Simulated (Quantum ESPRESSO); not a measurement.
```yaml
crystal:
  lattice:
    - [3.86391, 0.00000, 0.00000]
    - [-1.93196, 3.34624, 0.00000]
    - [0.00000, 0.00000, 6.99060]
  atoms:
    - { symbol: Ca, position: [0.66667, 0.33333, 0.18379] }
    - { symbol: Ca, position: [0.33333, 0.66667, 0.81621] }
    - { symbol: H, position: [0.66667, 0.33333, 0.85363] }
    - { symbol: H, position: [0.33333, 0.66667, 0.14637] }
    - { symbol: H, position: [0.00000, 0.00000, 0.00000] }
    - { symbol: Br, position: [0.00000, 0.00000, 0.50000] }
```
The cell was made here from a computed Materials Project entry: strained by +2 % along the unique axis and by -1 % across it, atoms relaxed (PBE without dispersion, pw.x of a modified build of Quantum ESPRESSO, symmetry kept). The parent is Ca2H3Br in P-3m1; whether this form has been observed was not checked. Stability against distortions was not tested.

A lattice sum over point charges, one formal value an element (Ca +2, H -1, Br -1), with no Sternheimer factor, costs far less than a self-consistent run. Taken along the main axis of each site's self-consistent tensor, it gives:

| site | V along that axis, point charges (a.u.) |
|---|---|
| Ca (atoms 1, 2) | 0.011 |
| Br (atom 6) | 0.011 |

### Question
How do the values of a PBE PAW density (pw.x of Quantum ESPRESSO, JTH datasets) with the all-electron reconstruction of Petrilli and co-workers compare?

### Answer
```
site  Vzz, PAW (a.u.)  PAW over point charges
----  ---------------  ----------------------
Ca              0.197                      18
Br              0.806                      74
```
  Cores are frozen. Against all-electron runs on small test molecules, this scheme's |Vzz| missed by −5 % on Br. Ca had no test against all-electron runs.
